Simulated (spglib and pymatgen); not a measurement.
Total pair distribution g(r) of the ideal crystal, all pairs weighted alike, broadened by a Gaussian of σ = 0.08 Å:

```tsv
r (Å)	g(r)
2.2	0.00
2.3	0.05
2.4	0.58
2.5	2.83
2.6	5.59
2.7	3.75
2.8	1.19
2.9	0.27
3.0	0.03
3.1	0.14
3.2	0.45
3.3	0.59
3.4	0.51
3.5	0.47
3.6	0.97
3.7	2.02
3.8	2.09
3.9	1.19
4.0	0.59
4.1	0.37
4.2	0.32
4.3	0.37
4.4	0.64
4.5	1.53
4.6	1.64
4.7	0.88
4.8	1.06
4.9	1.91
5.0	2.11
5.1	1.21
5.2	0.79
5.3	0.57
5.4	0.35
5.5	0.41
5.6	0.51
5.7	0.64
5.8	0.80
5.9	0.74
6.0	0.84
```

To which candidate does the pair distribution belong?
A) MoSeS, P3m1 (No. 156), a = b = 3.2502 Å, c = 35.5954 Å, α = β = 90.00°, γ = 120.00°
B) MoSeS, P-3m1 (No. 164), a = b = 3.2500 Å, c = 35.8621 Å, α = β = 90.00°, γ = 120.00°
C) LiErSe2, I4₁/amd, origin choice 1 (No. 141), a = b = 5.6137 Å, c = 11.4673 Å, α = β = γ = 90.00°
D) Li7(Mo3Se4)4, P1 (No. 1), a = 6.9898 Å, b = 6.9918 Å, c = 13.9629 Å, α = 94.92°, β = 94.89°, γ = 94.82°

D, Li7(Mo3Se4)4, P1 (No. 1), a = 6.9898 Å, b = 6.9918 Å, c = 13.9629 Å, α = 94.92°, β = 94.89°, γ = 94.82°

Other candidates: LiErSe2, DFT-relaxed, Materials Project mp-35205; MoSeS, DFT-relaxed, Materials Project mp-1027580; MoSeS, DFT-relaxed, Materials Project mp-1027492.

Coordinates from mp-673706 of the Materials Project (computed, not measured). Analysis: spglib and pymatgen, 0.01 Å.
